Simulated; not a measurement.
CH9InSi2 (SMILES [CH3][In]([SiH3])[SiH3]), singlet, geometry from GFN2-xTB (such geometries of metal compounds can be far from the true shape) (all electrons, no relativity), with bond 12-10 at 1.8 times its length; CASSCF(4,6)/STO-3G.

Here is a job for the program.
Input for the program:
```yaml
crystal:
  periodic: [false, false, false]
  atoms:
    - {symbol: In, position_ang: [0.14221268, -0.04316498, -0.06065571]}
    - {symbol: C, position_ang: [2.15136054, -0.65555848, -0.89806483]}
    - {symbol: H, position_ang: [2.33200543, -1.72618821, -0.75919399]}
    - {symbol: H, position_ang: [2.96529922, -0.12289244, -0.39532269]}
    - {symbol: H, position_ang: [2.22727298, -0.43782363, -1.96777814]}
    - {symbol: Si, position_ang: [-0.37248209, -1.14322121, 2.27866057]}
    - {symbol: H, position_ang: [-0.56108423, -2.60624766, 2.16733494]}
    - {symbol: H, position_ang: [-1.58793420, -0.62999940, 2.94582687]}
    - {symbol: H, position_ang: [0.73380699, -0.93648647, 3.23740722]}
    - {symbol: Si, position_ang: [-1.17387530, 1.61436883, -1.63022769]}
    - {symbol: H, position_ang: [-2.50021294, 2.02470511, -1.12253200]}
    - {symbol: H, position_ang: [-1.60881682, 0.54620869, -4.02971125]}
    - {symbol: H, position_ang: [-0.42122494, 2.86635447, -1.86000953]}
basis:
  gaussian:
    orbitals: STO-3G
hamiltonian:
  xc: hf
magnetization: {spin_polarized: false}
correlation: {active_space: {window: {electrons: 4, orbitals: 6}}}
```

It wrote (shortened):

```
Functional definition: HF
744 factors; integrals over basis functions are off by at most 7.5e-5 eV
mean field evaluation 1: about -171333.4918 eV, gradient 2.0e1 eV
mean field evaluation 2: about -171333.5494 eV, gradient 2.0e1 eV
mean field evaluation 4: about -171337.0329 eV, gradient 2.3e0 eV
mean field evaluation 8: about -171337.0745 eV, gradient 5.3e-2 eV
mean field evaluation 16: about -171337.0780 eV, gradient 2.7e-1 eV
mean field -171337.07453737 eV, -6296.5213528080 hartree, gradient 1.0e-6 eV, S^2 0.000000; 1 other end points of the search recorded, 0 dependent functions left out
reference -171337.07453737 eV, -6296.5213528080 hartree; 46, 46 occupied and 13, 13 virtual orbitals, 744 factors
state -171340.26572950 eV, -6296.6386269556 hartree
2 active orbitals were swapped for others, from the solution at -171340.18981757 eV, -6296.6358372437 hartree to that at -171340.26459055 eV, -6296.6385851000 hartree; typed "places" are swapped only where nearly empty or full, and so, without "given_window_search", are "orbital_numbers", "shells" and a window whose orbitals a file names under [Active]
1 active orbitals were swapped for others, from the solution at -171340.26459055 eV, -6296.6385851000 hartree to that at -171340.26572950 eV, -6296.6386269556 hartree; typed "places" are swapped only where nearly empty or full, and so, without "given_window_search", are "orbital_numbers", "shells" and a window whose orbitals a file names under [Active]
Total energy: -171340.26572950 eV, -6296.6386269556 hartree
```
